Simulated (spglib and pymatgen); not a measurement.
**La6Fe13Sn: one structure**

La6Fe13Sn: tetragonal, a = 8.0944 Å, b = 8.0944 Å, c = 24.3818 Å, α = 90.00°, β = 90.00°, γ = 90.00°.

### Question
Compute d for (-2 2 3) and (2 3 -1) and their interplanar angle.

### Answer
d(-2 2 3) = 2.699 Å, d(2 3 -1) = 2.236 Å, angle between normals 81.2°; both lie in the zone [-11 4 -10].

### Question
Compute d for (1 3 -2) and (-1 3 3) and their interplanar angle.

### Answer
d(1 3 -2) = 2.505 Å, d(-1 3 3) = 2.441 Å, angle between normals 46.8°; both lie in the zone [15 -1 6].

### Question
Compute d for (113) and (3 -2 3) and their interplanar angle.

### Answer
d(113) = 4.680 Å, d(3 -2 3) = 2.164 Å, angle between normals 72.1°; both lie in the zone [9 6 -5].

Coordinates from mp-1198430 of the Materials Project (computed, not measured). By spglib and pymatgen, symprec 0.01 Å.
